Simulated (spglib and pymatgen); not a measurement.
Hf₃AlAu₂: cubic, a = 12.3093 Å, b = 12.3093 Å, c = 12.3093 Å, α = 90.00°, β = 90.00°, γ = 90.00°.

Q: Compute d for (320) and (1 -1 3) and their interplanar angle.

A: d(320) = 3.414 Å, d(1 -1 3) = 3.711 Å, angle between normals 85.2°; both lie in the zone [6 -9 -5].

Q: Compute d for (201) and (023) and their interplanar angle.

A: d(201) = 5.505 Å, d(023) = 3.414 Å, angle between normals 68.2°; both lie in the zone [-1 -3 2].

Q: Give the spacings of the planes (3 1 -1) and (1 1 -1) and the angle between them.

A: d(3 1 -1) = 3.711 Å, d(1 1 -1) = 7.107 Å, angle between normals 29.5°; both lie in the zone [011].

Coordinates from mp-1191450 of the Materials Project (computed, not measured). Analysis: spglib and pymatgen, 0.01 Å.
